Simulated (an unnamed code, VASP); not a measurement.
# Cross-check of CaNiSn (CaNiSn in the AlB2 type) between VASP and the unnamed code

Aim: how closely do two programs agree when they are given the same cell, functional and k mesh? The cell is generated by rule, not measured, and may not be a known phase. The cell is taken from a series of runs on this material, whose earlier steps may have relaxed, scaled, displaced or heated it; both programs get it as it stands.

Method: plane waves, with VASP 6.6.1 beside it; PBE, in the unnamed code.

The structure was built from a prototype and need not be the compound's stable phase.

**1. Set-up**

The structure is hexagonal, space group P-6m2 (No. 187). Conventional cell: a = 4.469 Å, b = 4.469 Å, c = 3.898 Å, α = 90.00°, β = 90.00°, γ = 120.00°. Nearest to Ca lie 6 Ni at 3.23 Å and 6 Sn at 3.23 Å. Nearest to Sn lie 3 Ni at 2.58 Å and 6 Ca at 3.23 Å. Ni has 3 Sn at 2.58 Å and 6 Ca at 3.23 Å nearest. Farther neighbours are not listed.

**2. The unnamed code: relaxation of cell and atoms, PBE**

The unnamed code runs on its PAW soft_1 files.

The relaxed volume is the usual yardstick between codes: in a stiff, nearly cubic crystal its relative difference is about their pressure difference at one cell divided by the bulk modulus.

The input, input.yaml:

```yaml
crystal:
  lattice:
    - [4.468795992, -2.8845e-06, 0.0]
    - [-2.2343954979, 3.8700922956, 0.0]
    - [0.0, 0.0, 3.8975640474]
  atoms:
    - { symbol: Ca, position: [0.0, 0.0, 0.0] }
    - { symbol: Sn, position: [0.3333333333, 0.6666666667, 0.5] }
    - { symbol: Ni, position: [0.6666666667, 0.3333333333, 0.5] }
kpoints:
  mp_grid: { grid: [9, 9, 8] }
hamiltonian:
  xc: pbe
  pseudopotentials: { kind: paw, paw: { folder: soft_1 } }
scf:
  occupations: { method: methfessel_paxton, width: 0.2 }
output:
  forces: true
  stress: true
  eigenvalues: true
relax:
  adjacent_minimum: "off"
  f_tol: 0.001
  max_steps: 60
  cell: { stress_tol: 0.01 }
```

The run is started by

```
dft run input.yaml --threads 4 --pin off --max-ram 12288MiB --backend cpu --events-out ev --progress --plain --runs-dir out
```

Numbers of over 12 decimals in the logs are rounded to 6 here.

Log:

```text
Engine: dft, x86_64-unknown-linux-gnu
Pseudopotentials: kind: paw
Pseudopotential: Ca, paw, valence charge 10, recommended cutoff 420 eV (normal), soft_1/Ca.paw
Pseudopotential: Sn, paw, valence charge 14, recommended cutoff 420 eV (normal), soft_1/Sn.paw
Pseudopotential: Ni, paw, valence charge 18, recommended cutoff 420 eV (normal), soft_1/Ni.paw
Functional definition: PBE
  parameter kappa = 0.804
  parameter beta = 0.066725
  exchange = pbe_x(kappa = kappa, mu = beta*pi^2/3)
  correlation = pbe_c(beta = beta)
Crystal: 3 atoms, lattice volume = 67.407 Å³
Basis set: ecut = 420 eV, 1315 PW (Γ), exchange–correlation on 60×60×54 points (8 copies of the dense FFT grid, shifted against one another)
Bands: 26, of which v1, the nominal top of the filled ones, is band 21 counted from 1 (20 counted from 0)
Symmetry: 12 space group operations
Space group: P-6m2 (ITA 187), of the structure as read, at distance tolerance 4.1e-5 Å
k-points: 60 of 648 (time reversal used)
Non-local potential: Ca, projectors of the file, l = 0: 3, l = 1: 2, l = 2: 2
Non-local potential: Sn, projectors of the file, l = 0: 2, l = 1: 2, l = 2: 2, l = 3: 1
Non-local potential: Ni, projectors of the file, l = 0: 3, l = 1: 2, l = 2: 3, l = 3: 1
PAW form: soft (Blöchl's): semilocal exchange-correlation on the pseudo side does not see the compensation charge
PAW one-centre angular grid: Ca, 110 points (default); XC on 64 Gauss nodes
PAW one-centre angular grid: Sn, 590 points (default); XC on 64 Gauss nodes
PAW one-centre angular grid: Ni, 590 points (default); XC on 64 Gauss nodes
Initial density: superposition of atomic densities (chi_scale 0.1, normalization cell, long waves kept (reshape's long-wave potential 0.00 eV rms))
Initial wavefunctions: pseudopotential atomic-orbital guess
Functional: x = pbe(κ = 0.804, μ = 0.219515), c = pbe(β = 0.066725)
SCF iter   1: F=—  HF=-13683.196890 eV  |F-HF|=—  |Δ(HF+E_count)|=         —  Δρ=8.27e-2  dr2=5.24e0  ethr=3.10e-3  ⟨swp⟩=7.2  Hψ=7710  notcnv=0
preconditioner: auto → Kerker (q_TF=auto, 2.521 Å⁻¹)  [metal: Δε(μ)=0.058 eV  Ē_g=13.856 eV  σ=0.200 eV  W_gap=0.24  n_scr=20 (ndim 8)  ℏωp=25.6 eV  f_vac=0.000  D(μ)=1.83/eV (n_scr^D=8)]
SCF iter   2: F=—  HF=-13682.420227 eV  |F-HF|=—  |Δ(HF+E_count)|=   7.77e-1  S|Δr|=    0.00e0  Δρ=2.83e-2  dr2=1.08e0  ethr=3.10e-3  ⟨swp⟩=3.6  Hψ=3338  notcnv=0  defer=23
SCF iter   3: F=—  HF=-13682.123760 eV  |F-HF|=—  |Δ(HF+E_count)|=   2.96e-1  S|Δr|=    0.00e0  Δρ=1.35e-2  dr2=1.97e-1  ethr=2.58e-3  ⟨swp⟩=2.4  Hψ=2335  notcnv=0  defer=24
SCF iter   4: F=—  HF=-13682.086797 eV  |F-HF|=—  |Δ(HF+E_count)|=   3.70e-2  S|Δr|=    0.00e0  Δρ=6.57e-3  dr2=2.38e-2  ethr=4.68e-4  ⟨swp⟩=1.9  Hψ=2194  notcnv=0  defer=24
SCF iter   5: F=—  HF=-13682.085185 eV  |F-HF|=—  |Δ(HF+E_count)|=   1.61e-3  S|Δr|=    0.00e0  Δρ=1.16e-3  dr2=1.26e-3  ethr=5.66e-5  ⟨swp⟩=1.4  Hψ=2098  notcnv=0  defer=24
SCF iter   6: F=—  HF=-13682.084917 eV  |F-HF|=—  |Δ(HF+E_count)|=   2.69e-4  S|Δr|=    0.00e0  Δρ=6.76e-4  dr2=3.86e-4  ethr=3.00e-6  ⟨swp⟩=2.0  Hψ=2286  notcnv=0  defer=24
SCF iter   7: F=—  HF=-13682.084900 eV  |F-HF|=—  |Δ(HF+E_count)|=   1.68e-5  S|Δr|=    0.00e0  Δρ=2.41e-4  dr2=8.02e-5  ethr=9.19e-7  ⟨swp⟩=2.1  Hψ=2774  notcnv=0  defer=24
SCF iter   8: F=—  HF=-13682.084891 eV  |F-HF|=—  |Δ(HF+E_count)|=   9.06e-6  S|Δr|=    0.00e0  Δρ=1.38e-4  dr2=1.54e-5  ethr=1.91e-7  ⟨swp⟩=2.0  Hψ=2233  notcnv=0  defer=25
SCF iter   9: F=—  HF=-13682.084889 eV  |F-HF|=—  |Δ(HF+E_count)|=   2.17e-6  S|Δr|=    0.00e0  Δρ=2.21e-5  dr2=4.93e-7  ethr=3.67e-8  ⟨swp⟩=2.1  Hψ=1898  notcnv=0  defer=25
SCF iter  10: F=-13682.084889 eV  HF=-13682.084889 eV  |F-HF|=1.85e-8  |Δ(HF+E_count)|=   9.96e-9  S|Δr|=    0.00e0  Δρ=7.42e-6  dr2=6.12e-8  ethr=2.38e-10  ⟨swp⟩=8.5  Hψ=8066  notcnv=0
SCF 1 converged in 10 iterations: F = -13682.084889 eV  dr2 = 6.12e-8
  greatest PAW one-centre occupation: 1.001 electrons in one spin orbital (limit 2), on the Ni atom at site 2 (counted from 0), in its partial waves of l = 1
relax step   1: F+E_penalty+E_count = -13682.08488867 eV  Δ(F+E_penalty+E_count) = +0.000e0 eV  max|allowed force component| = 4.857e-17 eV/Å  Δτ_max = 0.0000 Å  P = -0.012 GPa  Ω = 67.407 Å³  (10 SCF iters, dr2 threshold 1.00e-7 eV, accepted)
[...]
relax step   2: F+E_penalty+E_count = -13682.08489099 eV  Δ(F+E_penalty+E_count) = -2.316e-6 eV  max|allowed force component| = 7.633e-17 eV/Å  Δτ_max = 0.0000 Å  P = +0.002 GPa  Ω = 67.391 Å³  energy of the carried Pulay correction = +1.793e-6 eV  (6 SCF iters, dr2 threshold 4.90e-10 eV, accepted)
[...]
relax step   3: F+E_penalty+E_count = -13682.08488960 eV  Δ(F+E_penalty+E_count) = +1.390e-6 eV  max|allowed force component| = 7.633e-17 eV/Å  Δτ_max = 0.0000 Å  P = +0.002 GPa  Ω = 67.391 Å³  stress off target by 2.59e-3 GPa  SCF on the basis re-selected at this cell (its energy is not comparable with the rows above)  (10 SCF iters)
basis re-selected at this cell: Δ(F+E_penalty+E_count) = +1.390e-6 eV, ΔP = +0.000 GPa vs the last step (what re-selecting the basis moved, of the pressure what is left beyond the Pulay correction that the steps carried, after the strain that the cell walked since its last selection, with what the two solves' SCF thresholds leave and, on support functions, any second-order correction that the steps lacked; it is no m [...]
SCF converged after 10 iterations
Stability not checked: this state was not tested for a lower state beside it, because cold or Methfessel-Paxton smearing, or corrected tetrahedra, fill the levels in a way that the test cannot read (fill_not_monotonic; see scf.lower_state_search)
Free energy (F): -13682.084890 eV
Harris-Foulkes:  -13682.084890 eV  (|F-HF|=3.64e-12)
Internal energy: -13682.084827 eV  (E = F + TS)
E sigma→0 (E₀):  -13682.084874 eV
Entropy (-TS):   -0.000062 eV (-0.021 meV/atom)
Fermi energy:    10.115079 eV
--- Per-component energies (eV) ---
  E_band       = -612.757730
  E_kinetic    = 764.377050
  E_local      = -5856.927466  (includes V_loc(G=0)·N_el)
  E_nonlocal   = 119.846956
  E_hartree    = 2874.128864
  E_xc         = -366.131861
  E_vxc        = -384.041905  (∫ρ·V_xc dr)
  E_paw        = -6896.590350  (= ΣΔE_a)
  E_vpaw       = -1004.271335  (= ΣTr[D̂ρ^β])
  E_aug_tail   = 0.001239  (compensation charges beyond the density's cutoff)
  E_ewald      = -4320.789260
  E_smearing   = -0.000062  (= −TS)
  E_closure    = 0.000000  (closes the sum)
  Σ components = -13682.084890   (vs F -13682.084890, Δ=0.00e0)
--- Forces (eV/Å), atoms counted from 1 ---
  atom   1  Ca     0.00000000    -0.00000000    -0.00000000
  atom   2  Sn     0.00000000    -0.00000000    -0.00000000
  atom   3  Ni     0.00000000     0.00000000     0.00000000
  max |Σ_I F_I| component: 1.04e-16 eV/Å
--- Stress (GPa, compression-positive) ---
        0.002591      -0.000000       0.000000
       -0.000000       0.002591       0.000000
        0.000000       0.000000       0.000668
  P = ⅓ Tr σ = 0.0019 GPa (0.019 kbar)
--- Band table (eV; the first three rows and the last of 60) ---
  k-point 0: bands = [... 17 lower, 9.1309, 9.1309, 10.8856, 10.8856, 11.6656, 11.8453, 13.1082, 14.4182, ... 1 higher]
  k-point 1: bands = [... 17 lower, 9.0974, 9.0974, 10.5674, 11.0329, 11.0329, 12.3540, 13.4662, 13.7822, ... 1 higher]
  k-point 2: bands = [... 17 lower, 9.0176, 9.0176, 9.6750, 11.4589, 11.4589, 12.9615, 13.1933, 13.1933, ... 1 higher]
  k-point 59: bands = [... 17 lower, 8.7988, 8.8724, 9.0784, 9.5494, 9.8308, 10.6768, 13.7916, 14.8430, ... 1 higher]
--- Relaxed structure (2 steps of the walk, 2 accepted, 1 SCFs on fresh bases) ---
  F+E_penalty+E_count = -13682.08488960 eV   max|allowed force component| = 7.633e-17 eV/Å   (the final SCF, on the basis selected at the relaxed cell)
  cell:  # Å, volume = 67.3911 Å³
    - [4.468479, -2.8843240496535363e-6, 0.0]
    - [-2.234237, 3.869818, 0.0]
    - [0.0, 0.0, 3.897198]
  atoms:
    - { symbol: Ca, position: [0, 0, 0.0] }
    - { symbol: Sn, position: [0.333333, 0.666667, 0.5] }
    - { symbol: Ni, position: [0.666667, 0.333333, 0.5] }
```

Wall time 12 s (4 threads of Intel Xeon Platinum 8488C (Sapphire Rapids), shared host); peak memory 0.52 GiB.

**3. VASP: relaxation of cell and atoms, PBE**

The same cell, functional, mesh and smearing now go to VASP, with its own data sets.

Lines of VASP's logs that name or quote its potential files are left out.

The input, INCAR:

```
SYSTEM = CaNiSn
PREC = Accurate
ENCUT = 600
EDIFF = 1E-07
NELM = 120
ISMEAR = 1
SIGMA = 0.2
LREAL = .FALSE.
ALGO = Normal
GGA = PE
NBANDS = 23
LASPH = .TRUE.
LORBIT = 11
LWAVE = .FALSE.
LCHARG = .FALSE.
ISIF = 3
IBRION = 2
NSW = 80
EDIFFG = -0.005
GGA_COMPAT = .FALSE.
NELMIN = 4
KPAR = 2
```

The input, POSCAR:

```
CaNiSn
1.0
    4.4687960000     -0.0000030000      0.0000000000
   -2.2343950000      3.8700920000      0.0000000000
    0.0000000000      0.0000000000      3.8975640000
Ca Sn Ni
1 1 1
Direct
    0.0000000000      0.0000000000      0.0000000000
    0.3333334195      0.6666668389      0.5000000000
    0.6666667097      0.3333334195      0.5000000000
```

The input, KPOINTS:

```
Automatic mesh
0
Gamma
9 9 8
0 0 0
```

Potentials, in the order of the species: Ca_sv, Sn_d and Ni (PBE family, release 64).

The run is started by

```
mpirun -np 2 vasp_std
```

Log:

```text
[banner, memory and clock lines left out]
running    2 mpi-ranks, on    1 nodes
 distrk:  each k-point on    1 cores,    2 groups
 distr:  one band on    1 cores,    1 groups

 POSCAR found type information on POSCAR CaSnNi
 POSCAR found :  3 types and       3 ions
 LDA part: xc-table for (Slater+PW92), standard interpolation
 POSCAR, INCAR and KPOINTS ok, starting setup
 FFT: planning ... GRIDC
 FFT: planning ... GRID_SOFT
 FFT: planning ... GRID
 WAVECAR not read
 entering main loop
       N       E                     dE             d eps       ncg     rms          rms(c)
DAV:   1     0.308217744641E+03    0.30822E+03   -0.18417E+04  2760   0.219E+03
DAV:   2     0.110886584444E+02   -0.29713E+03   -0.28940E+03  2788   0.489E+02
DAV:   3    -0.125308229866E+02   -0.23619E+02   -0.23166E+02  3404   0.141E+02
DAV:   4    -0.136007647210E+02   -0.10699E+01   -0.10645E+01  4574   0.265E+01
DAV:   5    -0.136325803216E+02   -0.31816E-01   -0.31803E-01  3644   0.383E+00    0.130E+01
DAV:   6    -0.209480169637E+02   -0.73154E+01   -0.53043E+01  3018   0.900E+01    0.262E+01
DAV:   7    -0.131481301318E+02    0.77999E+01   -0.16357E+01  3180   0.520E+01    0.733E+00
DAV:   8    -0.124944131047E+02    0.65372E+00   -0.23936E+00  3563   0.158E+01    0.238E+00
DAV:   9    -0.124633026182E+02    0.31110E-01   -0.25967E-01  4001   0.379E+00    0.349E-01
DAV:  10    -0.124649460704E+02   -0.16435E-02   -0.24387E-02  4087   0.100E+00    0.220E-01
DAV:  11    -0.124649112326E+02    0.34838E-04   -0.12852E-03  3759   0.328E-01    0.986E-02
DAV:  12    -0.124649836625E+02   -0.72430E-04   -0.18332E-04  3335   0.108E-01    0.364E-02
DAV:  13    -0.124649571072E+02    0.26555E-04   -0.68507E-05  4171   0.102E-01    0.775E-03
DAV:  14    -0.124649576791E+02   -0.57189E-06   -0.57257E-06  3435   0.214E-02    0.301E-03
DAV:  15    -0.124649577958E+02   -0.11668E-06   -0.46655E-07  3226   0.792E-03    0.148E-03
DAV:  16    -0.124649576293E+02    0.16650E-06   -0.44818E-08  2108   0.226E-03    0.364E-04
DAV:  17    -0.124649576115E+02    0.17776E-07   -0.14701E-08  2199   0.142E-03
   1 F= -.12464958E+02 E0= -.12464985E+02  d E =-.124650E+02
 curvature:   0.00 expect dE= 0.000E+00 dE for cont linesearch  0.000E+00
 trial: gam= 0.00000 g(F)=  0.351E-41 g(S)=  0.134E-03 ort = 0.000E+00 (trialstep = 0.100E+01)
 search vector abs. value=  0.134E-03
 bond charge predicted
       N       E                     dE             d eps       ncg     rms          rms(c)
DAV:   1    -0.124685407274E+02   -0.35831E-02   -0.50878E-02  3187   0.317E+00    0.549E-01
DAV:   2    -0.124845949669E+02   -0.16054E-01   -0.92041E-02  3423   0.388E+00    0.142E+00
DAV:   3    -0.124651800032E+02    0.19415E-01   -0.56159E-02  3099   0.292E+00    0.130E-01
DAV:   4    -0.124650210568E+02    0.15895E-03   -0.24992E-03  4322   0.461E-01    0.456E-02
DAV:   5    -0.124650051517E+02    0.15905E-04   -0.15289E-04  3740   0.114E-01    0.225E-02
DAV:   6    -0.124650023284E+02    0.28233E-05   -0.69856E-06  4090   0.242E-02    0.150E-02
DAV:   7    -0.124649980278E+02    0.43006E-05   -0.53619E-06  4660   0.251E-02    0.226E-03
DAV:   8    -0.124649974359E+02    0.59186E-06   -0.56825E-07  3115   0.604E-03    0.871E-04
DAV:   9    -0.124649973393E+02    0.96636E-07   -0.35560E-08  2143   0.203E-03
   2 F= -.12464997E+02 E0= -.12465036E+02  d E =-.397277E-04
 trial-energy change:   -0.000040  1 .order   -0.000043   -0.000134    0.000047
 step:   0.7150(harm=  0.7381)  dis= 0.00000  next Energy=   -12.465004 (dE=-0.466E-04)
 bond charge predicted
       N       E                     dE             d eps       ncg     rms          rms(c)
DAV:   1    -0.124652929864E+02   -0.29555E-03   -0.41278E-03  3194   0.901E-01    0.158E-01
DAV:   2    -0.124666094729E+02   -0.13165E-02   -0.76098E-03  3395   0.112E+00    0.397E-01
DAV:   3    -0.124650130397E+02    0.15964E-02   -0.44139E-03  3105   0.845E-01    0.335E-02
DAV:   4    -0.124650039434E+02    0.90963E-05   -0.20916E-04  4294   0.124E-01    0.163E-02
DAV:   5    -0.124650031341E+02    0.80931E-06   -0.14640E-05  3791   0.388E-02    0.671E-03
DAV:   6    -0.124650037498E+02   -0.61570E-06   -0.70702E-07  3090   0.802E-03    0.534E-03
DAV:   7    -0.124650044771E+02   -0.72734E-06   -0.70944E-07  4071   0.101E-02    0.628E-04
DAV:   8    -0.124650046946E+02   -0.21748E-06   -0.75224E-08  1885   0.256E-03    0.271E-04
DAV:   9    -0.124650047176E+02   -0.23003E-07   -0.12352E-08  1632   0.110E-03
   3 F= -.12465005E+02 E0= -.12465040E+02  d E =-.471061E-04
 curvature:  -0.37 expect dE=-0.220E-06 dE for cont linesearch -0.672E-07
 trial: gam=-0.03254 g(F)=  0.135E-41 g(S)=  0.602E-06 ort = 0.496E-05 (trialstep = 0.943E+00)
 search vector abs. value=  0.421E-06
 reached required accuracy - stopping structural energy minimisation
```

(Part 1 of 2 ends here.)

[Lines on the potential files, build, host, timing and source positions are cut from VASP's logs without a mark.]

[Logs are printed without paths, hosts, clocks, repeated set-up lines and the standing remarks that a program may print on its own settings, such as how far it seeks lower states.]

[Hosts, paths, dates, database ids (printed as entryN), source tags and the programs' standing remarks are cut or masked in the printed files.]

[VASP runs that did not converge can be left out without a line of their own.]
